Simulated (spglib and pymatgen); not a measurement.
# Ge(SeO3)2: a form to analyse

Ge(SeO3)2: monoclinic, a = 5.0766 Å, b = 6.8186 Å, c = 8.8349 Å, α = 90.00°, β = 124.03°, γ = 90.00°.

### Question
Give the spacings of the planes (313) and (3 3 -2) and the angle between them.

### Answer
d(313) = 0.988 Å, d(3 3 -2) = 1.338 Å, angle between normals 47.1°; both lie in the zone [-11 15 6].

### Question
Give the spacings of the planes (322) and (1 2 -1) and the angle between them.

### Answer
d(322) = 1.062 Å, d(1 2 -1) = 2.830 Å, angle between normals 53.1°; both lie in the zone [-6 5 4].

### Question
Compute d for (3 0 -1) and (-1 3 0) and their interplanar angle.

### Answer
d(3 0 -1) = 1.547 Å, d(-1 3 0) = 2.000 Å, angle between normals 117.9°; both lie in the zone [319].

Coordinates from mp-1205339 of the Materials Project (computed, not measured). By spglib and pymatgen, symprec 0.01 Å.
